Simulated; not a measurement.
Converging the plane-wave cutoff: Li2O (I4mm, 3 atoms in the cell)

```xyz
3
Lattice="0.0000 2.2984 2.2984 2.2984 0.0000 2.2984 2.2984 2.2984 0.0000" Properties=species:S:1:pos:R:3 pbc="T T T"
Li     1.1492     1.1492     1.1492
Li     3.4477     3.4477     3.4477
O      0.0000     0.0000     0.0500
```

Method of the run: LDA (PW92), default PAW files made with PBE (plane waves).

Base settings: basis.ecutwfc = 30.9 Ry; kpoints.mp_grid.grid = 9 9 9; hamiltonian.xc = lda; hamiltonian.pseudopotentials = {kind: paw} (the program's default PAW files); scf.occupations.method = fermi_dirac; scf.occupations.width = 0.0015 Ry.

The second cell is the first with its lattice scaled by 0.98.

The mesh stays at the base's, so the ladder's end is converged at best in this setting alone.

The first pressure column holds the program's estimate of the finite-basis (Pulay) stress, which hides part of the cutoff error; the other is without it.

Only quantities that move along the ladder and can be compared are tabulated.

The count of work is k-points × plane waves × bands × iterations; it is no time. 

The starting cell has typed, rounded lattice constants, without a prior relaxation at this level. Its lattice was rescaled by up to half a per cent. One atom was moved a little off its site on purpose. In the base run, with a pressure of about -5 GPa the cell is away from its equilibrium volume at this level.

```csv
basis.ecutwfc,free energy less the last step's (meV/atom),energy of the compressed cell less the first (meV/atom),pressure (GPa),pressure without the Pulay estimate (GPa),largest difference of a force vector from the last step's (eV/Å),count of work / last
10.7 Ry,8171.73,178.19,29.78,-333.46,0.459,0.063
12.5 Ry,4633.16,29.65,-1.72,-243.15,0.391,0.063
14 Ry,2909.89,-31.99,-11.07,-180.00,0.141,0.076
15.4 Ry,1841.72,-2.39,-12.32,-131.24,0.068,0.094
16.9 Ry,1138.20,-19.58,-7.89,-93.03,0.001,0.10
18.4 Ry,680.30,-7.55,-5.48,-64.27,0.029,0.13
21.7 Ry,202.05,-11.70,-5.38,-27.76,0.025,0.16
24.6 Ry,62.96,-9.37,-5.65,-14.02,0.003,0.18
27.9 Ry,14.92,-9.49,-5.43,-8.00,0.001,0.23
30.9 Ry,3.47,-9.21,-5.46,-6.15,0.001,0.29
33.8 Ry,1.00,-9.33,-5.48,-5.63,0.000,0.30
37.1 Ry,0.56,-9.34,-5.48,-5.50,0.000,0.34
41.5 Ry,0.49,-9.34,-5.48,-5.49,0.000,0.40
46.3 Ry,0.44,-9.35,-5.48,-5.49,0.000,0.49
54 Ry,0.37,-9.35,-5.48,-5.49,0.000,0.59
61.7 Ry,0.19,-9.34,-5.48,-5.50,0.000,0.75
74.2 Ry,0.00,-9.35,-5.48,-5.49,0.000,1.0
```

Coarsest basis.ecutwfc that holds the free energy within 5 meV/atom of the last step, with all finer ones: 30.9 Ry, at 0.29 of the last step's count of work; the step before is off by 15 meV/atom.

Coarsest basis.ecutwfc that holds the forces within 0.005 eV/Å of the last step, with all finer ones: 24.6 Ry, at 0.18 of the last step's count of work; the step before is off by 0.025 eV/Å.

Coarsest basis.ecutwfc that holds the pressure without the Pulay estimate within 1 GPa of the last step, with all finer ones: 30.9 Ry, at 0.29 of the last step's count of work; the step before is off by 2.5 GPa.

The energy difference between the two cells stays within 1 meV/atom of the last step's from 24.6 Ry on, the total only from 33.8 Ry on: much of the error is common to both cells and cancels.

At the lowest cutoff the pressure without the Pulay estimate lies 328 GPa under the last step's, the usual sign of Pulay stress in an incomplete plane-wave basis.

Keys are those of the program.
